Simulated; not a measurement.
Effort and miss along a sweep of vacuum between outermost atoms (Å): a sheet of TlSb (2 atoms in the cell)

```xyz
2
Lattice="5.0960 0.0000 0.0000 -2.5480 4.4133 0.0000 0.0000 0.0000 14.0000" Properties=species:S:1:pos:R:3 pbc="T T T"
Tl     2.5480     1.4711     7.0000
Sb     0.0000     2.9422     7.0000
```

Method: revPBE, default PAW files made with PBE (plane waves).

Base settings: kpoints.mp_grid.grid = 5 5 1; hamiltonian.xc = revpbe; hamiltonian.pseudopotentials = {kind: paw} (the program's default PAW files); scf.occupations.method = methfessel_paxton; scf.occupations.width = 0.1 eV.

Misses are taken against the tightest run, 28.0, which need not be fully converged itself. The energy is the free energy per atom.

The count of work is k-points × plane waves × bands × iterations; it is no time, and leaves out set-up, grids and terms that scale otherwise. 

The starting cell was generated: these elements placed on a structure prototype, without a prior relaxation; it need not be a known phase or ordering of this composition. Its lattice was rescaled in the plane by a random factor within 2.5 % of one.

The runs (vacuum between outermost atoms (Å)): 3.0 | 4.0 | 5.0 | 6.0 | 8.0 | 10.0 | 12.0 | 14.0 | 15.0 | 18.0 | 22.0 | 28.0.

**Question.** Which is the coarsest setting among those run that, with all tighter ones, holds the energy within 20 meV/atom of the reference, and what does it save?

**Answer.** 8.0, off by 18 meV/atom; it needs 0.25 of the reference's count of work.

**Question.** Which is the coarsest setting among those run that, with all tighter ones, holds the energy within 5 meV/atom of the reference, and what does it save?

**Answer.** 10.0, off by 1.7 meV/atom; it needs 0.31 of the reference's count of work.

**Question.** For at most 0.2 times the reference's count of work, which run misses the energy least?

**Answer.** 4.0, with a miss of 280 meV/atom at a count of 0.18.

**Question.** What does the step from 5.0 to 22.0 buy?

**Answer.** It takes the miss in the energy from 370 to 0.00 meV/atom, for 4.5 times the count of work.

```
vacuum between outermost atoms (Å)  energy less reference (meV/atom)  count of work / reference
----------------------------------  --------------------------------  -------------------------
3.0                                                         -3135.03                      0.093
4.0                                                           279.10                       0.18
5.0                                                           368.15                       0.18
6.0                                                           157.70                       0.24
8.0                                                            17.76                       0.25
10.0                                                            1.68                       0.31
12.0                                                            0.15                       0.38
14.0                                                            0.01                       0.44
15.0                                                           -0.01                       0.47
18.0                                                            0.00                       0.65
22.0                                                            0.00                       0.79
28.0                                                            0.00                        1.0
```

Keys are those of the program.
